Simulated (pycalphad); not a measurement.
An equivalent pycalphad script:

```python
from pycalphad import Database, equilibrium, calculate, variables as v
import numpy as np
db = Database('COST507.tdb')
comps = ['TI', 'MN', 'VA']
phases = ['ALPHA_TIMN', 'BCC_A2', 'BETA_TIMN', 'CBCC_A12', 'CUB_A13', 'FCC_A1', 'HCP_A3', 'LAVES_C14', 'LIQUID', 'MN3TI', 'MN4TI']
eq = equilibrium(db, comps, phases, {v.X('MN'): 0.96, v.T: np.arange(2150, 499, -50), v.P: 101325, v.N: 1}, output=['HM', 'SM'])
```

Computed with pycalphad from the COST 507 light-alloy database (1999), at 1 atm. The database dates from 1999; later assessments differ in places, in temperatures and in the compounds included. Phase fractions are per mole of atoms. Diffusion is slow at the low end, where real alloys seldom reach equilibrium.

Results at three of the temperatures:

```
T = 2000.00 K, P = 101325 Pa, N = 1 mol of atoms
G = -143386 J/mol, H = 84217 J/mol, S = 113.80 J/(mol K)  (SER reference)
chemical potentials (J/mol): Ti -170254, Mn -142267
phase             fraction      x(Ti)      x(Mn)
LIQUID              1.0000     0.0400     0.9600
```

```
T = 1200.00 K, P = 101325 Pa, N = 1 mol of atoms
G = -64210 J/mol, H = 31361 J/mol, S = 79.64 J/(mol K)  (SER reference)
chemical potentials (J/mol): Ti -92299, Mn -63040
phase             fraction      x(Ti)      x(Mn)
CUB_A13             1.0000     0.0400     0.9600
```

```
T = 700.00 K, P = 101325 Pa, N = 1 mol of atoms
G = -29733 J/mol, H = 10992 J/mol, S = 58.18 J/(mol K)  (SER reference)
chemical potentials (J/mol): Ti -60698, Mn -28443
phase             fraction      x(Ti)      x(Mn)
CBCC_A12            1.0000     0.0400     0.9600
```

Changes of the phase set, refined by bisection:

```
T (K)   phases above  phases below
------  ------------  ------------
1504.4        liquid  bcc + liquid
1499.9  bcc + liquid           bcc
1400.9           bcc    bcc + β-Mn
1400.0    bcc + β-Mn          β-Mn
1148.4          β-Mn   α-Mn + β-Mn
1076.0   α-Mn + β-Mn          α-Mn
```

CBCC_A12 is α-Mn; CUB_A13 is β-Mn.
